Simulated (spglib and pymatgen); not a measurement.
Space group R-3m, hexagonal axes (No. 166); a = 6.128 Å, b = 6.128 Å, c = 14.840 Å, α = 90.00°, β = 90.00°, γ = 120.00°

```json
[
 {"atom": "Ti", "site": "18h", "symmetry": ".m", "x": "0.1622", "y": "0.3243", "z": "0.0875"},
 {"atom": "Ti", "site": "6c", "symmetry": "3m", "x": "0.0000", "y": "0.0000", "z": "0.2446"},
 {"atom": "C", "site": "9d", "symmetry": ".2/m", "x": "0.5000", "y": "0.5000", "z": "0.5000"},
 {"atom": "C", "site": "3b", "symmetry": "-3m", "x": "0.0000", "y": "0.0000", "z": "0.5000"},
 {"atom": "C", "site": "3a", "symmetry": "-3m", "x": "0.0000", "y": "0.0000", "z": "0.0000"}
]
```

Decompose the zone-centre vibrations into irreducible representations and say which are IR or Raman active.

Point group -3m, 13 atoms in the primitive cell, 39 modes. Γ = 3A1g + A2g + 4Eg + 2A1u + 7A2u + 9Eu. Acoustic: A2u + Eu. IR active: 6A2u + 8Eu. Raman active: 3A1g + 4Eg. Silent: A2g + 2A1u. (Labels as in phonopy's character tables, standard setting.)

The structure is the DFT-relaxed one (GGA, GGA+U or r2SCAN) of Materials Project entry mp-27919. Analysis: spglib and pymatgen, 0.01 Å.
